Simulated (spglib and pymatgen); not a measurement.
Space group Fm-3m (No. 225); a = b = c = 11.3969 Å, α = β = γ = 90.00°

```tsv
atom	site	symmetry	x	y	z
K	8c	-43m	0.2500	0.2500	0.2500
K	4b	m-3m	0.5000	0.5000	0.5000
Sc	4a	m-3m	0.0000	0.0000	0.0000
Br	24e	4m.m	0.0000	0.0000	0.2315
```

**Question.** With the formal charges K +1, Sc +3, Br -1, give the electrostatic site potentials and the Ewald energy per formula unit.

**Answer.** Ewald energy -70.62 eV per K3ScBr6 (-6814 kJ/mol). Potentials: K (8c) -6.78 V, K (4b) -9.65 V, Sc (4a) -21.99 V, Br (24e) 8.68 V (zero of potential: the cell average). This is the point-charge term alone, without repulsion, polarisation or covalency.

Coordinates from mp-1110923 of the Materials Project (computed, not measured). (spglib and pymatgen; tolerance 0.01 Å.)
